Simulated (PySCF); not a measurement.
Computed shifts of a molecule CH₆O₂Si₂, PBE/pcSseg-1 (PySCF), GIAO, gas phase, atoms alike by connectivity averaged where their shifts nearly agree, in ppm (number of nuclei): ¹³C: 178.9 (1). ²⁹Si: -84.0 (1), -112.0 (1). ¹H: 6.31 (1), 4.70 (1), 4.36 (1), 3.95 (3). References: ¹⁷O against H2O (σ = 334.3 ppm); ¹³C against TMS (σ = 182.0 ppm); ²⁹Si against TMS (σ = 335.4 ppm); ¹H against TMS (σ = 31.49 ppm), references at their B3LYP-D3(BJ)/def2-TZVP geometries, non-relativistic. The structure is a stationary point at ωB97X-D3(BJ)/def2-SVP. The values are those of a single conformer.

Task: Which molecule gave these data?
A) O[Si@H]1OC[SiH2]1
B) O[Si@@H]1CO[SiH2]1
C) O=C(O)[SiH2][SiH3]
D) OC1[SiH2]O[SiH2]1

Result: C, O=C(O)[SiH2][SiH3]
